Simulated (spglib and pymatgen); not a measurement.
**LuTlSe2 in R-3m**

Space group R-3m, hexagonal axes (No. 166); a = b = 4.079 Å, c = 23.215 Å, α = β = 90.00°, γ = 120.00°

```csv
atom,site,symmetry,x,y,z
Lu,3a,-3m,0.0000,0.0000,0.0000
Tl,3b,-3m,0.0000,0.0000,0.5000
Se,6c,3m,0.0000,0.0000,0.2669
```

**Question.** What layers does a cut along (012) meet, and what is the surface unit cell?

**Answer.** Surface mesh 4.079 Å × 8.089 Å, angle 90.0°, area 32.99 Å². The stacking repeats (up to a lateral shift) every 3.380 Å. Layers (atoms within 0.1 Å grouped), per mesh:

| layer | height (Å) | atoms | formal charge | gap to next (Å) |
|---|---|---|---|---|
| 1 | 0.00 | Se | -2 | 0.23 |
| 2 | 0.23 | Se | -2 | 1.58 |
| 3 | 1.80 | Tl Lu | +4 | 1.58 |

With formal charges Lu +3, Tl +1, Se -2: the layers are charged, but a repeat unit that starts at layer 2 has no dipole, Tasker type II (non-polar for that cut).

Structure: Materials Project mp-1001611, relaxed with DFT. Worked out with spglib and pymatgen to 0.01 Å.
